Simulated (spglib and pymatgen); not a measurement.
An unreduced description of a crystal follows.

```
PrAsPd
1.0
    2.18799     3.78971    -7.91428
   -2.18799     3.78971    -7.91428
   -2.18799     3.78971     7.91428
As Pd Pr
4 4 4
Direct
  0.70920   0.75251   0.36997
  0.04253   0.00251   0.45331
  0.04253   0.50251   0.95331
  0.70920   0.25251   0.86997
  0.70920   0.00251   0.11997
  0.04253   0.25251   0.20331
  0.70920   0.50251   0.61997
  0.04253   0.75251   0.70331
  0.37587   0.12751   0.66164
  0.37587   0.62751   0.16164
  0.37587   0.37751   0.41164
  0.37587   0.87751   0.91164
```

Task: Reduce this cell to its standard setting and name the space group.

Result: Hexagonal, point group 6/mmm, Pearson symbol hP6; the primitive cell holds 6 atoms. Sites, in one of the equivalent choices of origin:

Space group P6₃/mmc (No. 194); a = b = 4.376 Å, c = 7.914 Å, α = β = 90.00°, γ = 120.00°

```json
[
 {"atom": "Pr", "site": "2a", "symmetry": "-3m.", "x": "0.0000", "y": "0.0000", "z": "0.0000"},
 {"atom": "As", "site": "2d", "symmetry": "-6m2", "x": "0.6667", "y": "0.3333", "z": "0.2500"},
 {"atom": "Pd", "site": "2c", "symmetry": "-6m2", "x": "0.3333", "y": "0.6667", "z": "0.2500"}
]
```

Structure: Materials Project mp-1207199, relaxed with DFT. Analysis: spglib and pymatgen, 0.01 Å.
